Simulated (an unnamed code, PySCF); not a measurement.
Gas-phase reaction in SMILES: F[Si](F)F -> F[Si](F)F as singlet, charge +1 + e-
All structures are relaxed separately with B3LYP-D3(BJ) in the unnamed code; no conformer search. The spin state of an ion or metal species was assumed, not searched.

Quantity: adiabatic ionisation energy (electronic energy difference), in eV. Correlated levels leave the core frozen; radicals and triplets are spin-unrestricted; no spin-orbit term is included. Non-relativistic. FCI takes restricted orbitals. Basis-set limits of correlation are two-point, X^-3; Hartree-Fock from the larger set. The bracket is a focal-point correction in the basis named.

| level | program | adiabatic ionisation energy (eV) |
|---|---|---|
| HF/6-31G | unnamed code | 10.57 |
| PBE0-D3(BJ)/def2-TZVPD | unnamed code + dftd3 | 9.21 |
| PBE0/def2-TZVPD | unnamed code | 9.21 |
| MN15/def2-TZVPD | PySCF | 9.07 |
| B2PLYP-D4/def2-TZVPD | unnamed code + dftd4 | 9.08 |
| MP2/cc-pV(D+d)Z | unnamed code | 8.92 |
| RI-MP2/CBS(cc-pV(T+d)Z,cc-pV(Q+d)Z) | unnamed code | 9.01 |
| SCS-MP2/cc-pVTZ | unnamed code | 8.87 |
| FCI/STO-3G | unnamed code | 4.55 |
| RI-MP2/CBS(cc-pV(T+d)Z,cc-pV(Q+d)Z)+[CCSD(T)-MP2]/cc-pV(T+d)Z | unnamed code | 9.08 |
